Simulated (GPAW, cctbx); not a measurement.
## ScIr3: what bonding does to one electron reflection, worked out

ScIr3, Pm-3m (no. 221), a = 3.9398 Å, b = 3.9398 Å, c = 3.9398 Å, α = 90.00°, β = 90.00°, γ = 90.00°.

```csv
atom,mult.,x,y,z
Ir1,3,0,1/2,1/2
Sc1,1,0,0,0
```

The structure was built from the Cu3Au structure type, with a starting volume within about 10 % of a database entry's, and then relaxed; it need not be the stable form.

A DFT run (GPAW, PBE, 450 eV, 6×6×6 k-points, Fermi–Dirac width 0.1 eV) gives the static X-ray structure factor of 010 as 53.412 e for the conventional cell; superposed free atoms give 53.473 e. **Problem.** Find the Fourier component V of the crystal potential and the two-beam extinction distance at 300 kV in both cases.

**1. Geometry**

The cell volume is Ω = 61.15 Å³ and d(010) = 3.9398 Å, so g = 1/d = 0.2538 Å⁻¹.

**2. The nuclei**

Electrons feel nuclei as well as electrons, so the nuclear charges are summed with the same phases.

Phase sums Σ exp(2πi h·x), turned so that the total is real and positive: Ir +1.000, Sc -1.000. Then F_Z = 77 × (+1.000) + 21 × (-1.000) = 56.00 e. The electron term has the same sign for this reflection.

**3. Mott–Bethe**

Poisson's equation, term by term, gives V = (e/4πε₀)(F_Z − F)/(πΩg²), with e/4πε₀ = 14.3996 V Å.

The prefactor is 14.3996 × 3.9398²/(π × 61.15) = 1.16338 V per electron. Free atoms: (56.00 − 53.473) × 1.16338 = 2.940 V. Crystal: (56.00 − 53.412) × 1.16338 = 3.011 V. F changes by -0.11 % and V by +2.4 %: the same 0.06 e is measured against F_Z − F = 2.5 e in place of F = 53.5 e.

**4. Extinction distance**

In the two-beam case ξ = 1/(λU) with U = 2γm₀eV/h², that is ξ = 150.41 V Å²/(γλV).

At 300 kV, λ = 0.01969 Å and γ = 1.5871. Free atoms: ξ = 1637 Å. Crystal: ξ = 1599 Å. The thickness fringes go as sin²(πt/ξ), so the two patterns slip by a quarter of a period when t|1/ξ₁ − 1/ξ₀| = 1/4, at t ≈ 1696 nm, thicker than usual samples. Thermal motion, absorption and many-beam coupling, left out here, change a real pattern.

**5. Answer**

V(010) is 3.01 V against 2.94 V, and ξ is 1599 against 1637 Å. Limits: static atoms, two beams.

Measured cost of the runs behind these results (ScIr3), on shared hosts:

| program | run | level | atoms | k-mesh | cutoff | hardware | wall time |
| --- | --- | --- | --- | --- | --- | --- | --- |
| GPAW | relaxation | PBE | 4 | 5×5×5 | 570 eV | 4 MPI ranks of Arm Neoverse N1 | 30 s |
| GPAW | SCF and density | PBE | 4 | 6×6×6 | 450 eV | 4 MPI ranks of Arm Neoverse N1 | 18 s |
| cctbx | structure factors | – | – | – | – | 1 thread of Arm Neoverse N1 | 0.46 s |

Each time is that of one step. Some steps read the files of earlier runs, which need not all be listed here.

[Outputs are excerpts: Python notices, other lines and further rows are left out; steps that failed or that the build refused (PBEsol, TPSS) are not shown.]

[Logs are printed without paths, hosts, clocks, repeated set-up lines and the standing remarks that a program may print on its own settings, such as how far it seeks lower states.]
